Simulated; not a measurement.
**TaAs in P6₃/mmc**

Space group P6₃/mmc (No. 194); a = b = 3.3562 Å, c = 7.0071 Å, α = β = 90.00°, γ = 120.00°

```json
[
 {"atom": "Ta", "site": "2a", "symmetry": "-3m.", "x": "0.0000", "y": "0.0000", "z": "0.0000"},
 {"atom": "As", "site": "2c", "symmetry": "-6m2", "x": "0.3333", "y": "0.6667", "z": "0.2500"}
]
```

Question: Describe the stacking of atomic layers parallel to (110) and the surface mesh of an ideal cut.

Answer: Surface mesh 5.813 Å × 7.007 Å, angle 90.0°, area 40.73 Å². The stacking repeats (up to a lateral shift) every 1.678 Å. Layers (atoms within 0.1 Å grouped), per mesh:

```tsv
layer	height (Å)	atoms	gap to next (Å)
1	0.00	Ta2 As2	1.68
```

The structure was relaxed: HSE06, not spin-polarised, no dispersion term. This is a model phase: the elements were set into a structure type, and it need not exist. Analysis: spglib and pymatgen, 0.01 Å.
